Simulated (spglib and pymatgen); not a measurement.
```
CELL_PARAMETERS angstrom
      6.43157    -3.14519     0.00000
      6.43157     3.14519     0.00000
     -3.45959     0.00000     7.09185
ATOMIC_POSITIONS crystal
  Rb 0.15499 0.15499 0.74679
  Rb 0.84501 0.84501 0.25321
  Rb 0.51065 0.51065 0.23618
  Rb 0.48935 0.48935 0.76382
  W  0.82459 0.82459 0.77521
  W  0.17541 0.17541 0.22479
  O  0.09003 0.62535 0.92054
  O  0.90997 0.37465 0.07946
  O  0.37465 0.90997 0.07946
  O  0.62535 0.09003 0.92054
  O  0.32804 0.32804 0.37558
  O  0.67196 0.67196 0.62442
  O  0.90807 0.90807 0.64323
  O  0.09193 0.09193 0.35677
```

Question: Write the same structure as an XYZ file.

Answer: 
```xyz
14
Lattice="6.4316 -3.1452 0.0000 6.4316 3.1452 0.0000 -3.4596 0.0000 7.0919" Properties=species:S:1:pos:R:3 pbc="T T T"
Rb    -0.5899     0.0000     5.2961
Rb     9.9935     0.0000     1.7957
Rb     5.7515     0.0000     1.6750
Rb     3.6521     0.0000     5.4169
W      7.9249     0.0000     5.4977
W      1.4786     0.0000     1.5942
O      1.4163     1.6837     6.5283
O      7.9872    -1.6837     0.5635
O      7.9872     1.6837     0.5635
O      1.4163    -1.6837     6.5283
O      2.9203     0.0000     2.6636
O      6.4833     0.0000     4.4283
O      9.4553     0.0000     4.5617
O     -0.0518     0.0000     2.5302
```

Coordinates from mp-18864 of the Materials Project (computed, not measured). Worked out with spglib and pymatgen to 0.01 Å.
